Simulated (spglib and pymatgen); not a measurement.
Simulated powder pattern, Co Kα, λ = 1.79026 Å (kinematic, ideal powder, no thermal factors, no anomalous dispersion; the 14 strongest lines at most, above 1 %, up to 2θ = 90°):

```tsv
2θ (°)	I/Imax (%)
18.41	18
24.12	14
27.95	12
30.97	21
37.63	60
39.26	29
39.70	100
46.93	20
49.56	21
50.62	25
57.99	15
65.88	14
73.56	13
75.78	12
```

Question: Which structure gives this pattern?
A) YbAl2Pd, Cmcm (No. 63), a = 4.2855 Å, b = 9.9631 Å, c = 7.2700 Å, α = β = γ = 90.00°
B) Yb4MgPd, F-43m (No. 216), a = b = c = 14.3203 Å, α = β = γ = 90.00°
C) Yb(MgBi)2, P-3m1 (No. 164), a = b = 4.7895 Å, c = 7.7002 Å, α = β = 90.00°, γ = 120.00°
D) YbMgPd, Pnma (No. 62), a = 7.3899 Å, b = 4.1877 Å, c = 8.5690 Å, α = β = γ = 90.00°

Answer: D, YbMgPd, Pnma (No. 62), a = 7.3899 Å, b = 4.1877 Å, c = 8.5690 Å, α = β = γ = 90.00°

Other candidates: Yb4MgPd, DFT-relaxed, Materials Project mp-866208; YbAl2Pd, DFT-relaxed, Materials Project mp-1080600; Yb(MgBi)2, DFT-relaxed, Materials Project mp-1068042.

The structure is the DFT-relaxed one (GGA, GGA+U or r2SCAN) of Materials Project entry mp-11098. Analysis: spglib and pymatgen, 0.01 Å.
